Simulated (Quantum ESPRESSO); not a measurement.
```xyz
10
Lattice="0.0000 6.3479 6.3479 6.3479 0.0000 6.3479 6.3479 6.3479 0.0000" Properties=species:S:1:pos:R:3 pbc="T T T"
Rb     9.5219     9.5219     9.5219
Rb     3.1740     3.1740     3.1740
Rb     6.3479     6.3479     6.3479
As     0.0000     0.0000     0.0000
I      2.8768     6.3479     6.3479
I      9.8191     6.3479     6.3479
I      6.3479     2.8768     6.3479
I      6.3479     9.8191     6.3479
I      6.3479     6.3479     2.8768
I      6.3479     6.3479     9.8191
```
The geometry is a computed Materials Project entry, not a measured one. It is Rb3AsI6 in Fm-3m; whether this form has been observed was not checked. Stability against distortions was not tested.

A lattice sum over point charges, one formal value an element (Rb +1, As +3, I -1), with no Sternheimer factor, costs far less than a self-consistent run. Taken along the main axis of each site's self-consistent tensor, it gives:

```tsv
site	V along that axis, point charges (a.u.)
I (atoms 5, 6, 7, 8, 9, 10)	0.032
```

**Question.** How do the values of the PAW reconstruction of the field gradient on a scalar-relativistic PBE ground state (a modified build of Quantum ESPRESSO, JTH datasets) compare?

**Answer.** 
| site | Vzz, PAW (a.u.) | PAW over point charges |
|---|---|---|
| I | 4.744 | 150 |
  Cores are frozen. I had no test against all-electron runs. Spin–orbit coupling is left out, a limit on I.
